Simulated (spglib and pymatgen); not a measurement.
The cell below is in an arbitrary setting: basis, origin, orientation and order of atoms are not standard.

```
CELL_PARAMETERS angstrom
      0.00000     7.67329     3.96717
      7.67329     0.00000     3.96717
      7.67329     0.00000     0.00000
ATOMIC_POSITIONS crystal
  B  0.41725 0.40783 0.64831
  B  0.36001 0.75091 0.49015
  B  0.91725 0.19367 0.36247
  B  0.79617 0.52891 0.59107
  B  0.98109 0.62983 0.54739
  B  0.86001 0.96507 0.77599
  B  0.29617 0.31475 0.30523
  B  0.48109 0.84399 0.83323
  Eu 0.63863 0.07937 0.31923
  Eu 0.13863 0.07937 0.81923
  Ir 0.29475 0.81628 0.69287
  Ir 0.98251 0.12852 0.15953
  Ir 0.24918 0.36185 0.88063
  Ir 0.52808 0.79689 0.25783
  Ir 0.02808 0.58295 0.97177
  Ir 0.74918 0.57579 0.16669
  Ir 0.79475 0.03022 0.97893
  Ir 0.48251 0.34246 0.44559
```

Determine the space group and list the independent atoms.

Tetragonal, point group 4/m, Pearson symbol tP18; the primitive cell holds 18 atoms. Sites, in one of the equivalent choices of origin:

Space group P4₂/n, origin choice 1 (No. 86); a = 7.673 Å, b = 7.673 Å, c = 3.967 Å, α = 90.00°, β = 90.00°, γ = 90.00°

| atom | site | symmetry | x | y | z |
|---|---|---|---|---|---|
| Eu | 2a | -4.. | 0.0000 | 0.0000 | 0.0000 |
| B | 8g | 1 | 0.2214 | 0.6575 | 0.1071 |
| Ir | 8g | 1 | 0.1561 | 0.3895 | 0.1070 |

The structure is the DFT-relaxed one (GGA, GGA+U or r2SCAN) of Materials Project entry mp-20578. (spglib and pymatgen; tolerance 0.01 Å.)
